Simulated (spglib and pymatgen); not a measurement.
Eu(SbS$_{2}$)$_{2}$: a form to analyse

```cif
data_Eu4S16Sb8
_chemical_formula_sum 'Eu4 Sb8 S16'
_space_group_name_H-M_alt 'Pnma'
_space_group_IT_number 62
_space_group_name_Hall '-P 2ac 2n'
_cell_length_a 11.47656
_cell_length_b 4.00211
_cell_length_c 14.33088
_cell_angle_alpha 90.000
_cell_angle_beta 90.000
_cell_angle_gamma 90.000
loop_
_atom_site_label
_atom_site_type_symbol
_atom_site_symmetry_multiplicity
_atom_site_Wyckoff_symbol
_atom_site_fract_x
_atom_site_fract_y
_atom_site_fract_z
_atom_site_occupancy
Eu1 Eu 4 c 0.23684 0.75000 0.15183 1
Sb1 Sb 4 c 0.06822 0.25000 0.39082 1
Sb2 Sb 4 c 0.10910 0.25000 0.90564 1
S1 S 4 c 0.32462 0.25000 0.01096 1
S2 S 4 c 0.26104 0.25000 0.30211 1
S3 S 4 c 0.05642 0.25000 0.08708 1
S4 S 4 c 0.00804 0.25000 0.71365 1
```

Task: Compute the powder pattern for Co Kα radiation (λ = 1.79026 Å).

Result: Simulated powder pattern, Co Kα, λ = 1.79026 Å (kinematic, ideal powder, no thermal factors, no anomalous dispersion; the 30 strongest lines at most, above 1 %, up to 2θ = 90°):

```
2θ (°)  d (Å)  I/Imax (%)    hkl
------  -----  ----------  -----
26.86   3.855          14  (011)
28.94   3.583          47  (004)
30.35   3.420          15  (104)
30.76   3.375         100  (302)
31.07   3.343          57  (112)
31.65   3.283          32  (210)
32.49   3.200          21  (211)
34.89   2.986          12  (303)
35.16   2.964          69  (113)
38.50   2.715          16  (311)
38.64   2.705          28  (213)
39.27   2.664          14  (402)
40.28   2.600          12  (114)
43.41   2.420          30  (214)
43.93   2.393          17  (313)
45.15   2.332          34  (410)
47.90   2.205          21  (206)
48.99   2.159          21  (215)
52.44   2.026          15  (306)
52.64   2.019          12  (116)
53.14   2.001          33  (020)
53.99   1.972          18  (511)
54.52   1.954          12  (414)
55.22   1.931          22  (216)
58.29   1.838          14  (513)
60.76   1.770          13  (108)
61.64   1.747          12  (024)
62.67   1.721          28  (322)
64.08   1.687          12  (604)
74.32   1.482          12  (226)
```

The structure is the DFT-relaxed one (GGA, GGA+U or r2SCAN) of Materials Project entry mp-1194437. Analysis: spglib and pymatgen, 0.01 Å.
